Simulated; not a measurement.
Zr(OH)4 (H4O4Zr), SMILES [OH][Zr]([OH])([OH])[OH], multiplicity 1.

The structure is a stationary point at r2SCAN-D4/def2-SVP. The multiplicity is an assumed one; no other spin state was optimised. The isomer is the one that the SMILES or the coordinates give; other isomers of the formula were not compared. The def2 effective core potentials stand for the cores of Zr; spin–orbit coupling is left out. One conformer was computed; it need not be the lowest.

Two levels are set side by side: PBE/def2-SVPD and CAM-B3LYP/def2-SVPD. Energy differences of separate SCF runs at the same geometry; the states with an electron removed or added have multiplicity 2 and 2. Differences are taken from unrounded values.

```csv
quantity,PBE
vertical ionisation energy (eV),9.85
vertical singlet–triplet gap (eV),6.38
```

Task: These are the PBE values. What does CAM-B3LYP give? (An estimate is asked for; the answer gives what the named calculation found.)

Result: 
```
quantity                           CAM-B3LYP  PBE minus CAM-B3LYP
---------------------------------  ---------  -------------------
vertical ionisation energy (eV)        10.99                -1.14
vertical singlet–triplet gap (eV)       7.55                -1.17
```
